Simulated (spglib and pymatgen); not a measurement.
# SmPPd: one structure

Data:

```
SmPPd
1.0
    4.19037     0.00000     0.00000
   -2.09519     3.62897     0.00000
    0.00000     0.00000     7.73665
Sm P Pd
2 2 2
Direct
  0.00000   0.00000   0.50000
  0.00000   0.00000   0.00000
  0.66667   0.33333   0.25000
  0.33333   0.66667   0.75000
  0.33333   0.66667   0.25000
  0.66667   0.33333   0.75000
```

**Question.** Find the space group, the conventional cell and the occupied Wyckoff positions.

**Answer.** Hexagonal, point group 6/mmm, Pearson symbol hP6; the primitive cell holds 6 atoms. Sites, in one of the equivalent choices of origin:

Space group P6₃/mmc (No. 194); a = 4.1904 Å, b = 4.1904 Å, c = 7.7367 Å, α = 90.00°, β = 90.00°, γ = 120.00°

```csv
atom,site,symmetry,x,y,z
Sm,2a,-3m.,0.0000,0.0000,0.0000
P,2d,-6m2,0.6667,0.3333,0.2500
Pd,2c,-6m2,0.3333,0.6667,0.2500
```

The structure is the DFT-relaxed one (GGA, GGA+U or r2SCAN) of Materials Project entry mp-10868. By spglib and pymatgen, symprec 0.01 Å.
